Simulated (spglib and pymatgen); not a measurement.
The cell below is in an arbitrary setting: basis, origin, orientation and order of atoms are not standard.

```
Ir3Rh
1.0
   -7.61439     0.39558     0.96452
    3.44403    -1.61576    -2.76771
   -3.74687    -2.11211     1.90582
Ir Rh
3 1
Direct
  0.82835   0.47670   0.10269
  0.57835   0.97670   0.60269
  0.32835   0.47670   0.10269
  0.07835   0.97670   0.60269
```

Task: Reduce this cell to its standard setting and name the space group.

Result: Tetragonal, point group 4/mmm, Pearson symbol tI8; the primitive cell holds 4 atoms. Sites, in one of the equivalent choices of origin:

Space group I4/mmm (No. 139); a = 3.8382 Å, b = 3.8382 Å, c = 7.6854 Å, α = 90.00°, β = 90.00°, γ = 90.00°

```csv
atom,site,symmetry,x,y,z
Ir,4d,-4m2,0.0000,0.5000,0.2500
Ir,2b,4/mmm,0.0000,0.0000,0.5000
Rh,2a,4/mmm,0.0000,0.0000,0.0000
```

Structure: Materials Project mp-863709, relaxed with DFT. By spglib and pymatgen, symprec 0.01 Å.
